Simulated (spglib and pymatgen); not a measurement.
A powder of Pr(ZnP)$_{3}$ is hexagonal.

Simulated powder pattern, Fe Kα, λ = 1.93735 Å (kinematic, ideal powder, no thermal factors, no anomalous dispersion; the 18 strongest lines at most, above 1 %, up to 2θ = 90°):

| 2θ (°) | I/Imax (%) |
|---|---|
| 11.06 | 19 |
| 22.23 | 5.3 |
| 34.17 | 100 |
| 36.47 | 8.5 |
| 39.50 | 65 |
| 43.13 | 39 |
| 45.37 | 31 |
| 47.26 | 52 |
| 57.46 | 69 |
| 62.00 | 8.5 |
| 67.59 | 16 |
| 68.58 | 14 |
| 71.97 | 12 |
| 74.48 | 7.9 |
| 76.09 | 42 |
| 77.50 | 13 |
| 79.82 | 4.7 |
| 86.53 | 8.9 |

Problem. Index the lines and give the lattice centring and cell parameters.

Solution. Centring P, a = b = 4.030 Å, c = 20.095 Å, α = β = 90.00°, γ = 120.00°. Lines: 11.06° (0002), 22.23° (0004), 34.17° (1 0 -1 2), 36.47° (1 0 -1 3), 39.50° (1 0 -1 4), 43.13° (1 0 -1 5), 45.37° (0008), 47.26° (1 0 -1 6), 57.46° (1 1 -2 0), 62.00° (1 0 -1 9), 67.59° (1 0 -1 10), 68.58° (2 0 -2 2), 71.97° (2 0 -2 4), 74.48° (2 0 -2 5), 76.09° (1 1 -2 8), 77.50° (2 0 -2 6), 79.82° (1 0 -1 12), 86.53° (1 0 -1 13). The structure behind the pattern has space group P6₃/mmc (No. 194); the lines alone need not fix it.

Structure: Materials Project mp-10333, relaxed with DFT. Worked out with spglib and pymatgen to 0.01 Å.
